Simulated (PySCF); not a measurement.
A structure optimised at PBE-D3(BJ)/def2-SVP, used in a PySCF frequency run:

```
C
H 1 1.1105
H 1 1.1105 2 106.52
C 1 1.5173 2 107.38 3 114.79
F 4 1.3729 1 110.39 2 63.63
F 4 1.3729 5 107.35 1 -120.36
H 4 1.1153 5 107.71 6 -115.74
C 1 1.5283 2 111.11 3 -121.15
H 8 1.1071 1 111.09 2 59.21
H 8 1.1075 9 108.23 1 121.72
H 8 1.1075 9 108.23 10 116.56
```

Q: Write its SMILES, formula and point group.

A: CCC(F)F, C₃H₆F₂, Cs

Q: What are its rotational constants (standard atomic weights)?

A: 6.8734, 4.0578, 3.3597 GHz
